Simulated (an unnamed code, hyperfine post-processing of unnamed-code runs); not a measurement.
# From spin density to shift: 7Li in Li3CrSiBO7

A spin-polarised calculation (DFT, r2SCAN, plane-wave PAW, default files (PAW set soft_2), collinear spin, scalar-relativistic; the unnamed code) with all Cr moments parallel (S = 1 each) puts a spin density ρ↑ − ρ↓ of 0.005281 e/Å³, counted along the moments, at one Li nucleus (3 Cr through links of 127° (2) and 161° (1)). Take g = 2, spin-only moments and Θ = 0 K (a pure Curie law); γ/2π of 7Li is 16.5483 MHz/T.

**Task.** Find the contact field, the hyperfine constant and the contact shift at 320 K and 250 K, supposing that the crystal is a paramagnet with these local moments at both.

1. A spin density ρ_s carries a moment density μB ρ_s, and the contact field is B_c = (2μ₀/3) μB ρ_s. For 1 e/Å³ that is 7.769 T, so B_c = 0.04103 T.

2. With H = A S·I summed over the ions, A = γB_c/(2πS) = 16.5483 × 0.04103 / 1 = 0.679 MHz.

3. In a field B0 the paramagnet reaches only a fraction of saturation, M/M_sat = g μB (S + 1) B0 / [3 k_B (T − Θ)]. At 320 K this is 2.7988e-03 per tesla, or 2.63 % at 9.4 T.

4. The shift is that fraction of B_c over B0, so B0 drops out: δ = 0.04103 × 2.7988e-03 × 10⁶ = 115 ppm at 320 K.

5. At 250 K it scales by (320 − Θ)/(250 − Θ) = 1.280, to 147 ppm.

6. The sign says that the spin at the nucleus is parallel to the Cr moments, as where half-filled orbitals delocalise onto the site. Over this level and the 2 others of the session's ladder with the same moment and an open gap (any hybrids aside), the field runs from 0.0225 to 0.0410 T. Spin flips in this cell gave a rough Θ of 59 K, not relied on, which would scale the first shift by 1.23. The flip reverses only 2 of the 4 nearest couplings; if all are alike and farther ones are small, Θ would be near 119 K, and at 320 K every shift would be 1.59 times the value at Θ = 0. Orbital and pseudocontact parts are not included.

Measured cost of this study's runs, whether or not they are used above (unnamed code, Li3CrSiBO7, 26 atoms), all on 4 threads of Arm Neoverse V2, shared host:

| run | level | k-mesh | cutoff | runs | wall time |
| --- | --- | --- | --- | --- | --- |
| relaxation of atoms and fields at the nuclei | r2SCAN, spin-polarised | 4×4×3 | 500 eV | 1 | 3.8 min |
| SCF and fields at the nuclei | r2SCAN, spin-polarised | 5×4×3 | 500 eV | 2 | 1.9 to 2.7 min each |
| SCF and fields at the nuclei | r2SCAN+U, spin-polarised | 5×4×3 | 500 eV | 1 | 1.8 min |
| SCF and fields at the nuclei | LDA+U, spin-polarised | 5×4×3 | 420 eV | 1 | 48 s |
| SCF and fields at the nuclei (altered settings) | r2SCAN, spin-polarised | 1×1×1 | 500 eV | 1 | 24 s |

[Hosts, paths, dates, database ids (printed as entryN), source tags and the programs' standing remarks are cut or masked in the printed files.]
